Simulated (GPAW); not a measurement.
# Near-edge structure at the N K edge of rock-salt (TiN)₁₋ₓ(ZrN)ₓ at x = 0.125

What does the N K edge look like in rock-salt (TiN)₁₋ₓ(ZrN)ₓ at x = 0.125?

Calculated with GPAW 26.7.0; X-ray absorption from dipole matrix elements to empty bands, plane-wave PAW PBE.

**1. The starting structure**

The cell holds 16 atoms: 7 Ti, 8 N and 1 Zr. Cell: a = 6.056 Å, b = 6.056 Å, c = 6.056 Å, α = 60.0°, β = 60.0°, γ = 60.0°. 16-atom rock-salt cell, 1 of 8 Ti sites taken by Zr at random, lattice constants typed for the ends and interpolated (Vegard).

**2. Relaxation**

Bond lengths around the absorber set the edge shape, so the atoms are relaxed before any spectrum.

relax.py reads:

```python
import numpy as np
from ase import Atoms
from ase.parallel import parprint, paropen
from gpaw import GPAW, PW, FermiDirac, Mixer, MixerDif, setup_paths
from ase.optimize import BFGS

atoms = Atoms('TiNTiNTiNTiNTiNZrNTiNTiN',
    cell=[[0, 4.28225, 4.28225],
     [4.28225, 0, 4.28225],
     [4.28225, 4.28225, 0]],
    scaled_positions=[[0.999309, 0.999442, 0.001874],
     [0.74821, 0.251398, 0.248506],
     [0.002666, 0.998091, 0.502672],
     [0.745665, 0.253209, 0.746807],
     [0.000501, 0.504854, 0.998316],
     [0.746599, 0.74827, 0.2517],
     [0.998517, 0.497484, 0.499284],
     [0.75253, 0.750335, 0.75054],
     [0.501767, 0.001057, 0.001543],
     [0.245883, 0.250585, 0.250237],
     [0.498639, 0.997964, 0.501757],
     [0.254435, 0.246729, 0.753723],
     [0.500631, 0.502802, 0.999968],
     [0.252553, 0.748003, 0.248487],
     [0.499695, 0.503047, 0.503788],
     [0.249467, 0.749993, 0.749008]],
    pbc=True)
atoms.calc = GPAW(legacy_gpaw=True, mode=PW(500, force_complex_dtype=True), xc='PBE', setups={},
    kpts={'size': (5, 5, 5), 'gamma': True}, occupations=FermiDirac(0.08),
    charge=0, mixer=Mixer(0.1, 5, 50), maxiter=150,
    convergence={'density': 0.0001, 'eigenstates': 1e-6}, txt='relax.txt')
steps = []
opt = BFGS(atoms, logfile='-')
opt.attach(lambda: steps.append([atoms.get_potential_energy(), float(np.linalg.norm(atoms.get_forces(), axis=1).max())]))
done = opt.run(fmax=0.05, steps=30)
out = dict(done=bool(done), steps=steps, frac=atoms.get_scaled_positions().tolist())
import json
with paropen('out.json', 'w') as f:
    json.dump(out, f)
```

Launch:

```bash
$ OMP_NUM_THREADS=1 mpirun -n 4 gpaw python relax.py
```

Numbers of over 12 decimals in the logs are rounded to 6 here.

Output:

```text
Input parameters:
  convergence: {density: 0.0001,
                eigenstates: 1e-06}
  kpts: {gamma: True,
         size: (5, 5, 5)}
  maxiter: 150
  mixer: {backend: pulay,
          beta: 0.1,
          method: separate,
          nmaxold: 5,
          weight: 50}
  mode: {ecut: 500.0,
         force_complex_dtype: True,
         name: pw}
  occupations: {fixmagmom: False,
                name: fermi-dirac,
[...]
Forces in eV/Ang:
[...]
14 Ti   -0.00323    0.00639    0.00630
 15 N    -0.01848   -0.00497    0.00154
Step     Time          Energy          fmax
BFGS:    0 02:04:34     -143.577602        1.199560
BFGS:    1 02:06:03     -143.669985        0.826004
BFGS:    2 02:07:48     -143.756009        0.154660
BFGS:    3 02:09:10     -143.758239        0.102581
BFGS:    4 02:10:18     -143.759501        0.074924
BFGS:    5 02:11:33     -143.760513        0.049197
[key lines of the parts left out:]
Converged after 9 iterations.
Dipole moment: (-0.307719, -0.111597, 0.029530) |e|*Ang
Free energy:   -143.760513
Fermi level: 12.52403
```

Run time: 10 min. Hardware: 4 MPI ranks of Arm Neoverse V2, shared host; peak memory 0.47 GiB.

In 5 steps the energy fell by 182 meV (energies extrapolated to zero smearing) and the largest force to 0.049 eV/Å. Atom 12 (N; the text counts from 1, the script from 0) is among those that moved most, by 0.06 Å.

**3. The field without a hole**

The ground state comes first: it tells whether the system has a gap, which decides how the excited electron is treated.

scf.py reads:

```python
import numpy as np
from ase import Atoms
from ase.parallel import parprint, paropen
from gpaw import GPAW, PW, FermiDirac, Mixer, MixerDif, setup_paths
from gpaw.test import gen
setup_paths.insert(0, '.')
gen('N', name='nch1s', xcname='PBE', corehole=(1, 0, 0), write_xml=True)
from gpaw.mpi import world
world.barrier()

atoms = Atoms('TiNTiNTiNTiNTiNZrNTiNTiN',
    cell=[[0, 4.28225, 4.28225],
     [4.28225, 0, 4.28225],
     [4.28225, 4.28225, 0]],
    scaled_positions=[[0.999735, 0.0000479, 0.0003955],
     [0.7556993, 0.2561597, 0.2446298],
     [0.0001119, 0.9995953, 0.5001225],
     [0.7499355, 0.2500319, 0.7506199],
     [0.999775, 0.5000213, 0.0004378],
     [0.7554664, 0.7445253, 0.2448991],
     [0.9993781, 0.4994713, 0.5004378],
     [0.7557494, 0.7444501, 0.7560238],
     [0.500236, 0.0006592, 0.0007434],
     [0.2442692, 0.2558777, 0.2447249],
     [0.499809, 0.0003776, 0.5006871],
     [0.2438144, 0.2560191, 0.7564499],
     [0.4997255, 0.5007591, 0.000439],
     [0.2496934, 0.7500897, 0.2505856],
     [0.4995298, 0.500404, 0.5006349],
     [0.2440717, 0.7447299, 0.7562607]],
    pbc=True)
atoms.calc = calc = GPAW(legacy_gpaw=True, mode=PW(500, force_complex_dtype=True), xc='PBE', setups={1: 'nch1s'},
    kpts={'size': (4, 4, 4), 'gamma': True}, occupations=FermiDirac(0.05),
    charge=0, mixer=Mixer(0.1, 5, 50), maxiter=150,
    convergence={'density': 0.0001, 'eigenstates': 1e-6}, txt='scf.txt')
energy = atoms.get_potential_energy() + calc.get_reference_energy()
ef = calc.get_fermi_level()
out = dict(energy=energy, fermi=ef, forces=atoms.get_forces().tolist())
parprint(f'all-electron energy {energy:.4f} eV, Fermi level {ef:.4f} eV')
ev = np.array([[calc.get_eigenvalues(k, s) for k in range(len(calc.get_ibz_k_points()))] for s in range(calc.get_number_of_spins())])
out['homo'], out['lumo'], out['counts'] = ev[ev < ef].max(), ev[ev > ef].min(), sorted(set((ev < ef).sum((0, 2)).tolist()))
out['filled'] = (ev[:, 0] < ef).sum(1).tolist()
import json
with paropen('out.json', 'w') as f:
    json.dump(out, f)
```

Launch:

```bash
$ OMP_NUM_THREADS=1 mpirun -n 4 gpaw python scf.py
```

Output:

```text
Input parameters:
  convergence: {density: 0.0001,
                eigenstates: 1e-06}
  kpts: {gamma: True,
         size: (4, 4, 4)}
  maxiter: 150
  mixer: {backend: pulay,
          beta: 0.1,
          method: separate,
          nmaxold: 5,
          weight: 50}
  mode: {ecut: 500.0,
         force_complex_dtype: True,
         name: pw}
  occupations: {fixmagmom: False,
                name: fermi-dirac,
                width: 0.05}
  setups: {1: nch1s}
  xc: PBE

Initialize ...

[... PAW data sets ...]

Reference energy: -272315.443334  # eV

Spin-paired calculation

[... convergence settings ...]
Symmetries present (total): 1
  [... symmetry matrices ...]

64 k-points: 4 x 4 x 4 Monkhorst-Pack grid + [1/8,1/8,1/8]
36 k-points in the irreducible part of the Brillouin zone
       k-points in crystal coordinates                weights
   0:     0.00000000    0.00000000    0.00000000          1/64
   1:     0.00000000    0.00000000    0.25000000          2/64
   2:     0.00000000    0.00000000    0.50000000          1/64
   3:     0.00000000    0.25000000   -0.25000000          2/64
   4:     0.00000000    0.25000000    0.00000000          2/64
   5:     0.00000000    0.25000000    0.25000000          2/64
   6:     0.00000000    0.25000000    0.50000000          2/64
   7:     0.00000000    0.50000000    0.00000000          1/64
   8:     0.00000000    0.50000000    0.25000000          2/64
   9:     0.00000000    0.50000000    0.50000000          1/64
          ...
  35:     0.50000000    0.50000000    0.50000000          1/64

Wave functions: Plane wave expansion
  Cutoff energy: 500.000 eV
  Number of coefficients (min, max): 3943, 4001
  Pulay-stress correction: 0.000000 eV/Ang^3 (de/decut=0.000000)
  Using FFTW library
  Wavefunction extrapolation:
    Improved wavefunction reuse through dual PAW basis

Occupation numbers: Fermi-Dirac:
  width: 0.0500  # eV

Eigensolver
   Davidson(niter=2)

Densities:
  Coarse grid: 32*32*32 grid
  Fine grid: 64*64*64 grid
  Total Charge: 0.000000

Density mixing:
  Method: separate
  Backend: pulay
  Linear mixing parameter: 0.1
  old densities: 5
  Width of damping distribution: 1.1
  Damping of long wavelength oscillations: 50

[... Hamiltonian set-up ...]
Number of atoms: 16
Number of atomic orbitals: 136
Number of bands in calculation: 86
Number of valence electrons: 136
Bands to converge: occupied

... initialized

Initializing position-dependent things.

Density initialized from atomic densities
Creating initial wave functions:
  86 bands from LCAO basis set

                    Ti    N
              Ti   N
                    N
              N
        Ti         Ti    N
             Ti   N    Ti
              Zr   N
       Ti    N

Atomic positions and initial magnetic moments

Positions:
   0 Ti     0.001899    4.282809    4.281320    ( 0.0000,  0.0000,  0.0000)
   1 N      2.144506    4.283659    4.333033    ( 0.0000,  0.0000,  0.0000)
   2 Ti     6.422167    2.142129    4.280996    ( 0.0000,  0.0000,  0.0000)
   3 N      4.285041    6.425753    4.282110    ( 0.0000,  0.0000,  0.0000)
   4 Ti     2.143091    4.283161    6.422503    ( 0.0000,  0.0000,  0.0000)
   5 N      4.236963    4.283815    6.423339    ( 0.0000,  0.0000,  0.0000)
   6 Ti     4.281861    6.422587    6.418448    ( 0.0000,  0.0000,  0.0000)
[...]
13 N      4.285142    2.142320    4.281321    ( 0.0000,  0.0000,  0.0000)
  14 Ti     4.286699    4.282955    4.281967    ( 0.0000,  0.0000,  0.0000)
  15 N      6.427617    4.283673    4.234296    ( 0.0000,  0.0000,  0.0000)

Unit cell:
           periodic     x           y           z      points  spacing
  1. axis:    yes    0.000000    4.282250    4.282250    32     0.1545
  2. axis:    yes    4.282250    0.000000    4.282250    32     0.1545
  3. axis:    yes    4.282250    4.282250    0.000000    32     0.1545

  Lengths:   6.056016   6.056016   6.056016
  Angles:   60.000000  60.000000  60.000000

Effective grid spacing dv^(1/3) = 0.1686

iter:   1  -159.186409
iter:   2  -149.393027   -0.39  -0.97
iter:   3  -142.983308   +0.34  -1.10
iter:   4  -143.454807   -0.52  -1.58
iter:   5  -145.550931   -0.73  -1.57
iter:   6  -143.652394   -0.55  -1.41
iter:   7  -143.758399   -1.18  -2.30
iter:   8  -143.600173   -1.81  -2.20
iter:   9  -143.661162   -1.91  -2.61
iter:  10  -143.642465c  -2.74  -2.38
iter:  11  -143.599214c  -2.09  -2.41
iter:  12  -143.599599c  -3.57  -2.93
iter:  13  -143.599105c  -3.35  -3.06
iter:  14  -143.599306c  -3.82  -3.43
iter:  15  -143.599040c  -4.70  -3.48
iter:  16  -143.599033c  -5.75  -3.90
iter:  17  -143.599031c  -5.79  -3.98
iter:  18  -143.599037c  -6.18c -4.11c

Converged after 18 iterations.

Dipole moment: (-0.307937, -0.111789, 0.029257) |e|*Ang

Energy contributions relative to reference atoms: (reference = -272315.443334)

Kinetic:       +125.946314
Potential:     -129.790255
External:        +0.000000
XC:            -139.460196
Entropy (-ST):   -0.094984
Local:           -0.247408
SIC:             +0.000000
--------------------------
Free energy:   -143.646529
Extrapolated:  -143.599037

Showing only first 2 kpts
 Kpt  Band  Eigenvalues  Occupancy
  0    66     10.31614    2.00000
  0    67     11.89463    1.99998
  0    68     11.89470    1.99998
  0    69     11.89487    1.99998

  1    66     10.64079    2.00000
  1    67     12.25502    1.97622
  1    68     12.25516    1.97615
  1    69     12.44168    1.33041

Fermi level: 12.47601

No gap
No difference between direct/indirect transitions

Forces in eV/Ang:
  0 Ti    0.01113    0.01204    0.00858
  1 N    -0.00177   -0.00165   -0.03268
  2 Ti    0.02556    0.01168    0.01198
  3 N    -0.00265   -0.01940   -0.00169
  4 Ti    0.01153    0.00267    0.01703
  5 N    -0.00483   -0.00393   -0.00579
  6 Ti    0.01969    0.00575    0.02497
[...]
13 N    -0.00455   -0.00055    0.01090
 14 Ti   -0.00096    0.00991    0.00761
 15 N    -0.01883   -0.00454   -0.01389
Scalar-relativistic atomic PBE calculation for N (Nitrogen, Z=7)
Core hole in 1s state (1s occupation: 2.0)
300 radial gridpoints.
|------------------------------------------------|
|------------------------------------------------|
[... the atom generator's iteration count ...]

Energy contributions:
-------------------------
Kinetic:      +54.339986
XC:            -6.566540
Potential:   -102.225710
-------------------------
Total:        -54.452265

state      eigenvalue         ekin         rmax
-----------------------------------------------
1s^2.0 :   -14.137683    22.057244        0.148
2s^2.0 :    -0.682897     2.376541        1.013
2p^3.0 :    -0.260504     1.824138        0.974
-----------------------------------------------
(units: Bohr and Hartree)

Generating PAW setup
Kinetic energy of the core from tauc = 44.141722
Cutoffs:
rc(s)=1.140
rc(p)=1.000
rc(d)=1.090
rc(vbar)=1.120
rc(comp)=1.090
rc(nct)=1.140

Kinetic energy of the core states: 44.114489
Charge: 0.0
Core electrons: 2.0
Valence electrons: 5.0
Pseudo-core charge: 0.012446
Shape function alpha=8.417
Pseudo-electron charge 5.019651
state    eigenvalue         norm
--------------------------------
2s(2) :    -0.682897     1.073459
*s    :     0.317103
2p(3) :    -0.260504     0.953429
*p    :     0.739496
*d    :     0.000000
--------------------------------

Diagonalizing with gridspacing h=0.050

state   all-electron     PAW
-------------------------------
2s:      -0.682897    -0.683965
2p:      -0.260504    -0.262602
*d:                    0.047814
*f:                    0.075943
-------------------------------
all-electron energy -272459.0424 eV, Fermi level 12.4760 eV
```

It took 1.8 min on 4 MPI ranks; peak memory 0.4 GiB; 7 min of CPU time.

The mesh shows no gap, so the system is treated as a metal and the core electron is put at the Fermi level (neutral cell).

**4. Reference energy of the cell**

The photon energy needs a difference of total energies, so the cell and mesh of the coming hole run are first run without a hole.

Changes to scf.py since step 3:

```diff
@@ -32,3 +32,3 @@
 atoms.calc = calc = GPAW(legacy_gpaw=True, mode=PW(500, force_complex_dtype=True), xc='PBE', setups={1: 'nch1s'},
-    kpts={'size': (4, 4, 4), 'gamma': True}, occupations=FermiDirac(0.05),
+    kpts={'size': (4, 4, 4), 'gamma': True}, occupations=FermiDirac(0.1),
     charge=0, mixer=Mixer(0.1, 5, 50), maxiter=150,
```

Output:

```text
Input parameters:
  convergence: {density: 0.0001,
                eigenstates: 1e-06}
  kpts: {gamma: True,
         size: (4, 4, 4)}
  maxiter: 150
  mixer: {backend: pulay,
          beta: 0.1,
          method: separate,
          nmaxold: 5,
          weight: 50}
  mode: {ecut: 500.0,
         force_complex_dtype: True,
         name: pw}
  occupations: {fixmagmom: False,
                name: fermi-dirac,
[...]
2s(2) :    -0.682897     1.073459
*s    :     0.317103
2p(3) :    -0.260504     0.953429
*p    :     0.739496
*d    :     0.000000
--------------------------------

Diagonalizing with gridspacing h=0.050

state   all-electron     PAW
-------------------------------
2s:      -0.682897    -0.683965
2p:      -0.260504    -0.262602
*d:                    0.047814
*f:                    0.075943
-------------------------------
all-electron energy -272459.0684 eV, Fermi level 12.4683 eV
[key lines of the parts left out:]
Converged after 18 iterations.
Dipole moment: (-0.307981, -0.111769, 0.029265) |e|*Ang
Free energy:   -143.761944
Fermi level: 12.46828
```

It took 1.7 min on 4 MPI ranks; peak memory 0.39 GiB; 6.8 min of CPU time.

Reference energy: -272459.068 eV with the cores included.

[end of part 1 of 3]

[Banner, clock and machine lines of the logs are left out without a mark of their own.]

[Logs are printed without paths, hosts, clocks, repeated set-up lines and the standing remarks that a program may print on its own settings, such as how far it seeks lower states.]

[Hosts, paths, dates, database ids (printed as entryN), source tags and the programs' standing remarks are cut or masked in the printed files.]

[Lists of maxima count a maximum above −3 eV only where it reaches 4 % of the highest in the window and stands out from its surroundings by 2 % of it (1.5 % where it reaches 55 %); shoulders and weaker maxima are passed over, and of the rest the first, up to two pre-edge ones and the few strongest are named.]
